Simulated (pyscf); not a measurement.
# Substitution at C: H₃C–SiH(O–SiH₃)–O–SiH₃ + H• → H₃Si–O–SiH•–O–SiH₃ + CH₄

Gas phase, doublet surface, charge 0. Bonds broken: Si3–C4. Bonds formed: C4–H17. Single points on ωB97X-D3(BJ)/def2-SVP structures (PySCF, gas phase).

Transition state (Å):

```xyz
17

Si     1.4893    -1.8478    -0.2676
O      0.6575    -1.1567     0.9982
Si    -0.8136    -0.3970     1.1760
C     -0.4529     1.1545     2.6404
O     -1.1715     0.3702    -0.2578
Si    -0.5508     1.5323    -1.2709
H      2.7749    -2.3841     0.2515
H      0.6905    -2.9496    -0.8775
H      1.7666    -0.8201    -1.3143
H     -1.8767    -1.4286     1.3856
H     -1.3463     1.7175     2.3472
H      0.5049     1.3222     2.1288
H     -0.4889     0.4877     3.5082
H     -0.3161     0.9486    -2.6194
H      0.7408     2.0460    -0.7233
H     -1.5172     2.6602    -1.3776
H     -0.1000     2.2297     3.5038
```

One imaginary mode, 1504i cm⁻¹; descent along it reached the two sides named.

```
bond    change  reactant side (Å)  saddle  product side
------  ------  -----------------  ------  ------------
Si3–C4  breaks              1.859   2.164           3.7
C4–H17   forms                3.8   1.423         1.100
```

Electronic energies relative to the separated reactants (kcal/mol):

```json
[
 {"level": "ωB97X-D3(BJ)/def2-TZVP", "barrier": "34.4", "reaction energy": "-10.9", "reverse barrier": "45.3"},
 {"level": "PBE/def2-TZVP", "barrier": "23.7", "reaction energy": "-16.7", "reverse barrier": "40.4"},
 {"level": "r²SCAN/def2-TZVP", "barrier": "25.4", "reaction energy": "-15.9", "reverse barrier": "41.3"},
 {"level": "B3LYP-D3(BJ)/def2-TZVP", "barrier": "27.2", "reaction energy": "-16.7", "reverse barrier": "43.9"},
 {"level": "PBE0-D3(BJ)/def2-TZVP", "barrier": "28.4", "reaction energy": "-13.2", "reverse barrier": "41.6"},
 {"level": "M06-2X/def2-TZVP", "barrier": "31.9", "reaction energy": "-13.7", "reverse barrier": "45.6"},
 {"level": "ωB97M-D3(BJ)/def2-TZVP", "barrier": "32.8", "reaction energy": "-11.6", "reverse barrier": "44.5"},
 {"level": "HF/def2-TZVP", "barrier": "50.9", "reaction energy": "-12.0", "reverse barrier": "62.9"}
]
```

With ωB97M-D3(BJ)/def2-TZVP energies and thermal terms (ideal gas, 1 atm, RRHO with modes under 100 cm⁻¹ raised to 100, one conformer, R ln 2 for chiral ones without a mode under 150 cm⁻¹), in kcal/mol:

| T (K) | ΔH‡ | ΔG‡ | ΔH | ΔG |
|---|---|---|---|---|
| 298 | 33.4 | 39.9 | -7.9 | -10.9 |
| 600 | 32.8 | 46.7 | -9.4 | -13.4 |
| 900 | 32.3 | 53.8 | -11.0 | -15.0 |
| 1200 | 31.9 | 61.0 | -12.4 | -16.2 |

Abstraction by the radical was not located in this set and often lies lower. One saddle was located; it need not be the lowest between these sides. The angle at the attacked C is 173°.
